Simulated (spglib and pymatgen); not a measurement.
**NaTi2(PO4)3: one structure**

A powder of NaTi2(PO4)3 is trigonal.

Simulated powder pattern, Co Kα, λ = 1.79026 Å (kinematic, ideal powder, no thermal factors, no anomalous dispersion; the 18 strongest lines at most, above 1 %, up to 2θ = 90°):

```csv
2θ (°),I/Imax (%)
16.66,14
23.31,22
23.98,34
27.88,100
33.69,22
37.32,15
37.37,43
42.18,15
49.76,5.5
54.05,13
57.61,15
62.09,7.4
62.36,5.8
65.52,6.5
66.69,12
72.82,5.0
73.94,6.7
76.28,4.5
```

### Question
What lattice and cell parameters give these lines?

### Answer
Centring R, a = b = 8.6168 Å, c = 22.0215 Å, α = β = 90.00°, γ = 120.00°. Lines: 16.66° (0 1 -1 2), 23.31° (1 0 -1 4), 23.98° (1 1 -2 0), 27.88° (1 1 -2 3), 33.69° (0 2 -2 4), 37.32° (2 1 -3 1), 37.37° (1 1 -2 6), 42.18° (3 0 -3 0), 49.76° (1 1 -2 9), 54.05° (1 2 -3 8), 57.61° (2 2 -4 6), 62.09° (2 1 -3 10), 62.36° (1 3 -4 7), 65.52° (3 1 -4 8), 66.69° (4 1 -5 0), 72.82° (1 3 -4 10), 73.94° (1 4 -5 6)+(4 1 -5 6), 76.28° (2 0 -2 14). The structure behind the pattern has space group R-3c, hexagonal axes (No. 167); the lines alone need not fix it.

Structure: Materials Project mp-6761, relaxed with DFT. By spglib and pymatgen, symprec 0.01 Å.
